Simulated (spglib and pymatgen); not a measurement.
Space group P4/nmm, origin choice 1 (No. 129); a = 4.368 Å, b = 4.368 Å, c = 9.650 Å, α = 90.00°, β = 90.00°, γ = 90.00°

| atom | site | symmetry | x | y | z |
|---|---|---|---|---|---|
| Pr | 2c | 4mm | 0.5000 | 0.0000 | 0.2753 |
| Sb | 2a | -4m2 | 0.0000 | 0.0000 | 0.0000 |
| Te | 2c | 4mm | 0.0000 | 0.5000 | 0.3755 |

The cell is strained by -3 % along [110]; perpendicular directions and fractional coordinates are kept.

### Question
What space group results, and how do the sites split?

### Answer
Orthorhombic, point group mmm (order 8, from 16), Pearson symbol oS12. Sites in one of the equivalent settings:

Space group Cmme (No. 67); a = 5.992 Å, b = 6.178 Å, c = 9.650 Å, α = β = γ = 90.00°

| atom | site | symmetry | x | y | z |
|---|---|---|---|---|---|
| Pr | 4g | mm2 | 0.0000 | 0.2500 | 0.7248 |
| Sb | 4a | 222 | 0.2500 | 0.0000 | 0.0000 |
| Te | 4g | mm2 | 0.0000 | 0.2500 | 0.3755 |

The structure is the DFT-relaxed one (GGA, GGA+U or r2SCAN) of Materials Project entry mp-1018936. Worked out with spglib and pymatgen to 0.01 Å.
